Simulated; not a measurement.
Two spin states of CH+, each at its own minimum; 2S+1 = 1, 3, 5 were tried, and our sources give no spin for the ground state.

Each state is the lowest solution found for its spin in def2 and cc sets. The singlet is a restricted closed-shell determinant, which can mix singlet states where a π or δ shell is part-filled.

Cores are frozen in the correlated methods.

Run with an electronic-structure code (Gaussian basis) for Hartree–Fock, density functionals and correlated methods. Each number belongs to the level named beside it.

### Question
One of these levels gives 0.763 eV for the energy of the multiplicity-3 state above the multiplicity-1 state. Which one is it?
A. CCSD/def2-TZVPP
B. wB97X-V/def2-TZVPP
C. PBE0/def2-TZVPP
D. PBE/def2-TZVPP

### Answer
D, PBE/def2-TZVPP. The others give 0.692 (PBE0/def2-TZVPP), 1.038 (wB97X-V/def2-TZVPP), 1.153 (CCSD/def2-TZVPP)

Doubts at one or more of the structures used: a restricted determinant that unrestricted orbitals would lower (CCSD/def2-TZVPP).

The program is a quantum-chemistry and plane-wave code.
